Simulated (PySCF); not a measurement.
Gas-phase reaction: SnH3Cl + SnHCl + Cl2 → 2 SnH2Cl2

Energies from PySCF, thermal terms from the rigid-rotor harmonic-oscillator model, ideal gas at 1 bar. † marks an energy on the PBE0/def2-TZVP geometry and frequencies; other levels use their own. CCSD(T) freezes the core. All species are closed-shell singlets. Sn: scalar-relativistic def2 core potential, no spin-orbit coupling. SnH3Cl, SnHCl, SnH2Cl2: computed as isolated molecules; such fragments, hydroxides, amides, oligomers or adducts are transient or little studied in the gas. CCSD(T) isn't extrapolated to the basis-set limit; its ΔH°(298 K) is -380.5 kJ in def2-SVP and -370.6 kJ in def2-TZVPP. The harmonic model lacks anharmonicity and excited electronic states, which grow with temperature; levels with a mode under 35 cm⁻¹ are left out. Soft modes under 120 cm⁻¹ make the harmonic entropy rough for SnH2Cl2.

| level | ΔE electronic, kJ | ΔH°(298 K), kJ | ΔS°(298 K), J/K | ΔG°(1400 K), kJ |
|---|---|---|---|---|
| CCSD(T)/def2-TZVPP† | -378 | -371 | -143 | -180 |
| HF/def2-TZVP† | -391 | -384 | -143 | -193 |
| PBE/def2-TZVP† | -341 | -334 | -143 | -143 |
| PBE0/def2-TZVP | -368 | -361 | -143 | -170 |
| r2SCAN/def2-TZVP† | -383 | -376 | -143 | -185 |
ΔH° is lowest at HF/def2-TZVP† and highest at PBE/def2-TZVP†. No reference value is set beside these.
